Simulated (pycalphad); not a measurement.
## Effect of Zn content in Al-Zn

Computed with pycalphad from the COST 507 light-alloy database (1999), at 1 atm. The database dates from 1999; later assessments differ in places, in temperatures and in the compounds included. Phase fractions are per mole of atoms. Kinetics are ignored, which matters at the lower temperatures.

```tsv
alloy	liquidus (°C)	first solid	solidus (°C)	phases at 127 °C
Al-0.25Zn (at.%)	659	FCC_A1	658	FCC_A1 1.00
Al-0.5Zn (at.%)	658	FCC_A1	656	FCC_A1 1.00
Al-0.75Zn (at.%)	___	FCC_A1	___	FCC_A1 1.00
Al-1Zn (at.%)	656	FCC_A1	651	FCC_A1 1.00
Al-2Zn (at.%)	653	FCC_A1	642	FCC_A1 1.00
```

Problem. Complete the blanks.

Solution. 
- Al-0.75Zn (at.%), liquidus (°C): 657
- Al-0.75Zn (at.%), solidus (°C): 653

FCC_A1 is fcc.
